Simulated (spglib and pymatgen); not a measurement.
An unreduced description of a crystal follows.

```yaml
crystal:
  lattice:
    - [0.00000, -8.89399, -6.64597]
    - [0.00000, 0.00000, -6.64597]
    - [8.89399, 8.89399, 6.64597]
  atoms:
    - { symbol: O, position: [0.95410, 0.24462, 0.44891] }
    - { symbol: O, position: [0.38185, 0.30118, 0.68322] }
    - { symbol: O, position: [0.72469, 0.45834, 0.18322] }
    - { symbol: O, position: [0.49528, 0.97403, 0.21950] }
    - { symbol: O, position: [0.72469, 0.95834, 0.18322] }
    - { symbol: O, position: [0.68382, 0.28549, 0.71950] }
    - { symbol: O, position: [0.72469, 0.30118, 0.52606] }
    - { symbol: O, position: [0.06753, 0.95834, 0.02606] }
    - { symbol: O, position: [0.38185, 0.80118, 0.68322] }
    - { symbol: O, position: [0.72469, 0.80118, 0.52606] }
    - { symbol: O, position: [0.95410, 0.78549, 0.48978] }
    - { symbol: O, position: [0.76556, 0.47403, 0.98978] }
    - { symbol: O, position: [0.76556, 0.74462, 0.76037] }
    - { symbol: O, position: [0.49528, 0.51490, 0.26037] }
    - { symbol: O, position: [0.68382, 0.01490, 0.94891] }
    - { symbol: O, position: [0.06753, 0.45834, 0.02606] }
    - { symbol: Pb, position: [0.53258, 0.71631, 0.49908] }
    - { symbol: Pb, position: [0.72469, 0.62976, 0.85464] }
    - { symbol: Pb, position: [0.20568, 0.54321, 0.99908] }
    - { symbol: Pb, position: [0.72469, 0.62976, 0.35464] }
    - { symbol: Pb, position: [0.20568, 0.23532, 0.19119] }
    - { symbol: Pb, position: [0.24370, 0.21631, 0.71020] }
    - { symbol: Pb, position: [0.91680, 0.04321, 0.21020] }
    - { symbol: Pb, position: [0.24370, 0.52420, 0.51809] }
    - { symbol: Pb, position: [0.91680, 0.02420, 0.69119] }
    - { symbol: Pb, position: [0.53258, 0.73532, 0.01809] }
    - { symbol: Pb, position: [0.72469, 0.12976, 0.35464] }
    - { symbol: Pb, position: [0.72469, 0.12976, 0.85464] }
```

**Question.** Determine the space group and list the independent atoms.

**Answer.** Tetragonal, point group 4/mmm, Pearson symbol tP28; the primitive cell holds 28 atoms. Sites, in one of the equivalent choices of origin:

Space group P4₂/mbc (No. 135); a = b = 8.894 Å, c = 6.646 Å, α = β = γ = 90.00°

```
atom  site  symmetry       x       y       z
----  ----  --------  ------  ------  ------
Pb      8h       m..  0.1444  0.1635  0.0000
Pb      4d      2.22  0.0000  0.5000  0.2500
O       8h       m..  0.4057  0.1351  0.0000
O       8g       ..2  0.1714  0.3286  0.2500
```

The structure is the DFT-relaxed one (GGA, GGA+U or r2SCAN) of Materials Project entry mp-22633. Worked out with spglib and pymatgen to 0.01 Å.
